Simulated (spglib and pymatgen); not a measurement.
## K₄V₂O₇ structure problem

```
CELL_PARAMETERS angstrom
      5.18117    -3.10008     0.00000
      5.18117     3.10008     0.00000
     -1.52451     0.00000     7.04122
ATOMIC_POSITIONS crystal
  K  0.32334 0.32334 0.30097
  K  0.67666 0.67666 0.69903
  K  0.00000 0.00000 0.50000
  K  0.00000 0.00000 0.00000
  V  0.36190 0.36190 0.79742
  V  0.63810 0.63810 0.20258
  O  0.21319 0.21319 0.85953
  O  0.78681 0.78681 0.14047
  O  0.15621 0.60263 0.66994
  O  0.84379 0.39737 0.33006
  O  0.39737 0.84379 0.33006
  O  0.60263 0.15621 0.66994
  O  0.50000 0.50000 0.00000
```

**Question.** Compute the reciprocal basis b1, b2, b3 (a_i·b_j = 2π δ_ij).

**Answer.** rows in 1/Å:
```
 0.6063  -1.0134   0.1313
 0.6063   1.0134   0.1313
 0.0000   0.0000   0.8923
```

Zone volume 1.097 Å⁻³.

**Question.** How many irreducible k-points remain of a Γ-centred 4×4×3 mesh, with time reversal?

**Answer.** 17 of 48.

Coordinates from mp-557105 of the Materials Project (computed, not measured). Analysis: spglib and pymatgen, 0.01 Å.
